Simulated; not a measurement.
Job for the program: R-B3LYP/def2-TZVPPD on CH3NO (SMILES NC=O) with ghost functions, monomers drawn apart or pushed together. Files ending in .json are basis or fitting sets from the Basis Set Exchange.

Input for the program:
```yaml
crystal:
  periodic: [false, false, false]
  atoms:
    - {symbol: N, position_ang: [-0.50029012, 0.71800117, 3.10553515]}
    - {symbol: C, position_ang: [0.27075564, -0.14334991, 3.80839838]}
    - {symbol: O, position_ang: [0.23406061, -0.29826664, 5.00935231]}
    - {symbol: H, position_ang: [-1.16987977, 1.28898563, 3.59547962]}
    - {symbol: H, position_ang: [-0.41562781, 0.79172367, 2.10323597]}
    - {symbol: H, position_ang: [0.96147842, -0.71090695, 3.15709969]}
basis:
  gaussian:
    orbitals: def2-TZVPPD.json
    ghost_atoms:
      - {symbol: P, position_ang: [0.16397396, 0.56537248, -0.26263682]}
      - {symbol: H, position_ang: [1.43979831, 0.92575185, -0.75946800]}
      - {symbol: H, position_ang: [0.14944184, -0.69933217, -0.89887504]}
      - {symbol: H, position_ang: [-0.54722378, 1.21843160, -1.29842218]}
hamiltonian:
  xc: {name: B3LYP}
scf: {lower_state_search: off}
```

Output:

```
Functional definition: B3LYP
[...]
these checks for a lower state are left out or cut short: stability, starts, cluster_reference, orbital_swaps, neighbouring_geometries, increment
integrals: 0.17 GiB planned
1181 factors; their error is unknown
mean field: 1.45 GiB planned
mean field evaluation 1: about -4618.0710 eV, gradient 6.4e1 eV
mean field evaluation 2: about -4601.6454 eV, gradient 1.1e2 eV
mean field evaluation 4: about -4625.1389 eV, gradient 8.4e0 eV
mean field evaluation 8: about -4625.2676 eV, gradient 1.3e-1 eV
mean field evaluation 16: about -4625.2745 eV, gradient 1.9e-5 eV
mean field -4625.27445640 eV, -169.9757011492 hartree, gradient 4.5e-6 eV, S^2 0.000000; 0 other end points of the search recorded, 0 dependent functions left out
reference -4625.27469905 eV, -169.9757100664 hartree; 12, 12 occupied and 252, 252 virtual orbitals, 1181 factors
Total energy: -4625.27469905 eV, -169.9757100664 hartree
Checks for a lower state left out: stability, starts, cluster_reference, orbital_swaps, neighbouring_geometries, increment
```

Self-consistency was reached.

Cost: very roughly 7 core-seconds.
